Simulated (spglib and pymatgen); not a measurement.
# EuLu₂O₄ in Pnma

Space group Pnma (No. 62); a = 9.815 Å, b = 3.297 Å, c = 11.609 Å, α = β = γ = 90.00°

```
atom  site  symmetry       x       y       z
----  ----  --------  ------  ------  ------
Eu      4c       .m.  0.2473  0.2500  0.6512
Lu      4c       .m.  0.0785  0.2500  0.3909
Lu      4c       .m.  0.0745  0.2500  0.8880
O       4c       .m.  0.0769  0.2500  0.0765
O       4c       .m.  0.0177  0.7500  0.2833
O       4c       .m.  0.3760  0.2500  0.0208
O       4c       .m.  0.2901  0.2500  0.3289
```

The cell is strained by +2 % along [110]; perpendicular directions and fractional coordinates are kept.

What space group results, and how do the sites split?

Monoclinic, point group 2/m (order 4, from 8), Pearson symbol mP28. Geometry alone; nothing is said of energy. Sites in one of the equivalent settings:

Space group P2₁/c (No. 14); a = 3.3040 Å, b = 11.6094 Å, c = 9.9916 Å, α = 90.00°, β = 90.69°, γ = 90.00°

```tsv
atom	site	symmetry	x	y	z
Eu	4e	1	0.2500	0.1512	0.2527
Lu	4e	1	0.7500	0.3909	0.0785
Lu	4e	1	0.2500	0.3880	0.4255
O	4e	1	0.7500	0.0765	0.0769
O	4e	1	0.2500	0.2833	0.0177
O	4e	1	0.2500	0.5208	0.1240
O	4e	1	0.2500	0.8289	0.2099
```

The structure is the DFT-relaxed one (GGA, GGA+U or r2SCAN) of Materials Project entry mp-984697. By spglib and pymatgen, symprec 0.01 Å.
